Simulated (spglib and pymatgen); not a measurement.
Consider the following.

```
CELL_PARAMETERS angstrom
      6.54640     0.00000     0.00000
      0.00000     5.08436     0.00000
      0.00000     0.00000     9.42165
ATOMIC_POSITIONS crystal
  Dy 0.81014 0.25000 0.92644
  Dy 0.18986 0.75000 0.07356
  Dy 0.68986 0.75000 0.42644
  Dy 0.31014 0.25000 0.57356
  Dy 0.97330 0.25000 0.29076
  Dy 0.02670 0.75000 0.70924
  Dy 0.52670 0.75000 0.79076
  Dy 0.47330 0.25000 0.20924
  Al 0.29012 0.25000 0.89702
  Al 0.70988 0.75000 0.10298
  Al 0.20988 0.75000 0.39702
  Al 0.79012 0.25000 0.60298
```

What is the symmetry of this crystal? Give space group, standard cell and sites.

Orthorhombic, point group mmm, Pearson symbol oP12; the primitive cell holds 12 atoms. Sites, in one of the equivalent choices of origin:

Space group Pnma (No. 62); a = 6.5464 Å, b = 5.0844 Å, c = 9.4216 Å, α = 90.00°, β = 90.00°, γ = 90.00°

```tsv
atom	site	symmetry	x	y	z
Dy	4c	.m.	0.1899	0.7500	0.0736
Dy	4c	.m.	0.4733	0.2500	0.2092
Al	4c	.m.	0.2099	0.7500	0.3970
```

The structure is the DFT-relaxed one (GGA, GGA+U or r2SCAN) of Materials Project entry mp-1102728. (spglib and pymatgen; tolerance 0.01 Å.)
